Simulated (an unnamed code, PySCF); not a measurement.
Input for the unnamed code:
Input for the unnamed code:
```yaml
crystal:
  periodic: [false, false, false]
  atoms:
    - {symbol: Al, position_ang: [-0.22970000, 0.10930000, 0.18870000]}
    - {symbol: C, position_ang: [0.07640000, 2.07460000, -0.10250000]}
    - {symbol: H, position_ang: [0.91420000, 2.33510000, -0.76040000]}
    - {symbol: H, position_ang: [0.26990000, 2.59580000, 0.83980000]}
    - {symbol: H, position_ang: [-0.80050000, 2.56640000, -0.53400000]}
    - {symbol: C, position_ang: [0.41760000, -0.70280000, 1.90900000]}
    - {symbol: H, position_ang: [0.88060000, 0.03470000, 2.57330000]}
    - {symbol: H, position_ang: [1.14990000, -1.51310000, 1.80690000]}
    - {symbol: H, position_ang: [-0.41310000, -1.12990000, 2.47980000]}
    - {symbol: C, position_ang: [-1.79810000, -0.75040000, -0.72710000]}
    - {symbol: H, position_ang: [-2.55100000, -0.00950000, -1.01280000]}
    - {symbol: H, position_ang: [-2.31660000, -1.45800000, -0.07330000]}
    - {symbol: H, position_ang: [-1.57060000, -1.30750000, -1.64370000]}
    - {symbol: N, position_ang: [1.30260000, -0.62080000, -1.07790000]}
    - {symbol: H, position_ang: [1.40130000, -1.62610000, -0.96870000]}
    - {symbol: H, position_ang: [2.18860000, -0.17920000, -0.84890000]}
    - {symbol: H, position_ang: [1.07850000, -0.41860000, -2.04820000]}
basis:
  gaussian:
    orbitals: STO-3G
hamiltonian:
  xc: pbe
total_charge: -1
magnetization: {spin_polarized: true, initial_magnetization: 1}
accuracy: high
```

Q: Convert this to an input for PySCF.

A: Several could match; the one computed here: 
```python
from pyscf import gto, scf, dft

mol = gto.M(
    atom='''
Al   -0.229700    0.109300    0.188700
C     0.076400    2.074600   -0.102500
H     0.914200    2.335100   -0.760400
H     0.269900    2.595800    0.839800
H    -0.800500    2.566400   -0.534000
C     0.417600   -0.702800    1.909000
H     0.880600    0.034700    2.573300
H     1.149900   -1.513100    1.806900
H    -0.413100   -1.129900    2.479800
C    -1.798100   -0.750400   -0.727100
H    -2.551000   -0.009500   -1.012800
H    -2.316600   -1.458000   -0.073300
H    -1.570600   -1.307500   -1.643700
N     1.302600   -0.620800   -1.077900
H     1.401300   -1.626100   -0.968700
H     2.188600   -0.179200   -0.848900
H     1.078500   -0.418600   -2.048200
''',
    basis='sto-3g',
    charge=-1,
    spin=1,
    verbose=4,
)

mf = dft.UKS(mol)
mf.xc = 'pbe'
mf.grids.atom_grid = (99, 590)
mf.grids.prune = None
mf.kernel()
```

Both were run: the unnamed code gave -412.953949 Eh and PySCF -412.953950 Eh, 0.001 mEh apart.
